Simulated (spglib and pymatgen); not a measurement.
An unreduced description of a crystal follows.

```xyz
8
Lattice="5.1379 0.0000 -4.2061 7.7069 -4.4496 4.2061 0.0000 0.0000 -4.2061" Properties=species:S:1:pos:R:3 pbc="T T T"
Al     9.2623    -3.5214    -2.6388
Al     6.6934    -2.0382    -4.7418
Cu     7.9692    -4.2680    -0.5357
Cu     5.4002    -1.2916    -2.6388
Cu     6.6935    -3.5315     1.5674
Cu     4.1244    -2.0282    -0.5357
Cu     2.8486    -1.2916    -2.6388
Cu    10.5555    -4.2680    -0.5357
```

Problem. Find the space group, the conventional cell and the occupied Wyckoff positions.

Solution. Hexagonal, point group 6/mmm, Pearson symbol hP8; the primitive cell holds 8 atoms. Sites, in one of the equivalent choices of origin:

Space group P6₃/mmc (No. 194); a = 5.1379 Å, b = 5.1379 Å, c = 4.2061 Å, α = 90.00°, β = 90.00°, γ = 120.00°

```json
[
 {"atom": "Al", "site": "2d", "symmetry": "-6m2", "x": "0.6667", "y": "0.3333", "z": "0.2500"},
 {"atom": "Cu", "site": "6h", "symmetry": "mm2", "x": "0.1655", "y": "0.3311", "z": "0.2500"}
]
```

The structure is the DFT-relaxed one (GGA, GGA+U or r2SCAN) of Materials Project entry mp-1183216. (spglib and pymatgen; tolerance 0.01 Å.)
